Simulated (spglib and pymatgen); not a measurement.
Ba2FeWO6 in I4/mmm

Space group I4/mmm (No. 139); a = b = 5.923 Å, c = 8.127 Å, α = β = γ = 90.00°

| atom | site | symmetry | x | y | z |
|---|---|---|---|---|---|
| Ba | 4d | -4m2 | 0.0000 | 0.5000 | 0.2500 |
| Fe | 2b | 4/mmm | 0.0000 | 0.0000 | 0.5000 |
| W | 2a | 4/mmm | 0.0000 | 0.0000 | 0.0000 |
| O | 8h | m.2m | 0.2339 | 0.2339 | 0.0000 |
| O | 4e | 4mm | 0.0000 | 0.0000 | 0.2422 |

Problem. How many optical modes are there at Γ, of which symmetry, and which show in IR and Raman spectra?

Solution. Point group 4/mmm, 10 atoms in the primitive cell, 30 modes. Γ = 2A1g + A2g + 2B1g + B2g + 3Eg + 5A2u + B1u + 6Eu. Acoustic: A2u + Eu. IR active: 4A2u + 5Eu. Raman active: 2A1g + 2B1g + B2g + 3Eg. Silent: A2g + B1u. (Labels as in phonopy's character tables, standard setting.)

Coordinates from mp-18845 of the Materials Project (computed, not measured). Worked out with spglib and pymatgen to 0.01 Å.
